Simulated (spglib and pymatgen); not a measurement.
An unreduced description of a crystal follows.

```
CELL_PARAMETERS angstrom
     -6.04769     3.49163    16.71982
      0.00000     0.00000    16.71982
     -2.01590     3.49163     0.00000
ATOMIC_POSITIONS crystal
  F  0.07556 0.96646 0.02977
  F  0.40889 0.63313 0.02977
  F  0.74223 0.79979 0.02977
  F  0.40889 0.13313 0.02977
  S  0.74223 0.13592 0.02977
  S  0.07556 0.63033 0.02977
  S  0.74223 0.46366 0.02977
  S  0.07556 0.30259 0.02977
  Y  0.40889 0.88313 0.02977
  Y  0.40889 0.38313 0.02977
  Y  0.74223 0.29979 0.02977
  Y  0.07556 0.46646 0.02977
```

Q: Reduce this cell to its standard setting and name the space group.

A: Hexagonal, point group 6/mmm, Pearson symbol hP12; the primitive cell holds 12 atoms. Sites, in one of the equivalent choices of origin:

Space group P6₃/mmc (No. 194); a = b = 4.032 Å, c = 16.720 Å, α = β = 90.00°, γ = 120.00°

```
atom  site  symmetry       x       y       z
----  ----  --------  ------  ------  ------
Y       2c      -6m2  0.3333  0.6667  0.2500
Y       2a      -3m.  0.0000  0.0000  0.0000
S       4f       3m.  0.3333  0.6667  0.0861
F       2d      -6m2  0.6667  0.3333  0.2500
F       2b      -6m2  0.0000  0.0000  0.2500
```

The structure is the DFT-relaxed one (GGA, GGA+U or r2SCAN) of Materials Project entry mp-3632. Worked out with spglib and pymatgen to 0.01 Å.
